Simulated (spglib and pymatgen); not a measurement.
**Dy₂Si₅Rh₃ in Ibam**

```cif
data_Dy8Rh12Si20
_chemical_formula_sum 'Dy8 Si20 Rh12'
_space_group_name_H-M_alt 'Ibam'
_space_group_IT_number 72
_space_group_name_Hall '-I 2 2c'
_cell_length_a 9.89227
_cell_length_b 11.61912
_cell_length_c 5.76088
_cell_angle_alpha 90.000
_cell_angle_beta 90.000
_cell_angle_gamma 90.000
loop_
_atom_site_label
_atom_site_type_symbol
_atom_site_symmetry_multiplicity
_atom_site_Wyckoff_symbol
_atom_site_fract_x
_atom_site_fract_y
_atom_site_fract_z
_atom_site_occupancy
Dy1 Dy 8 j 0.26840 0.13213 0.00000 1
Si1 Si 8 j 0.34226 0.39409 0.00000 1
Si2 Si 8 g 0.00000 0.22139 0.25000 1
Si3 Si 4 b 0.00000 0.50000 0.25000 1
Rh1 Rh 4 a 0.00000 0.00000 0.25000 1
Rh2 Rh 8 j 0.10906 0.35997 0.00000 1
```

Q: How many optical modes are there at Γ, of which symmetry, and which show in IR and Raman spectra?

A: Point group mmm, 20 atoms in the primitive cell, 60 modes. Γ = 7Ag + 10B1g + 6B2g + 7B3g + 4Au + 7B1u + 9B2u + 10B3u. Acoustic: B1u + B2u + B3u. IR active: 6B1u + 8B2u + 9B3u. Raman active: 7Ag + 10B1g + 6B2g + 7B3g. Silent: 4Au. (Labels as in phonopy's character tables, standard setting.)

Structure: Materials Project mp-14245, relaxed with DFT. Worked out with spglib and pymatgen to 0.01 Å.
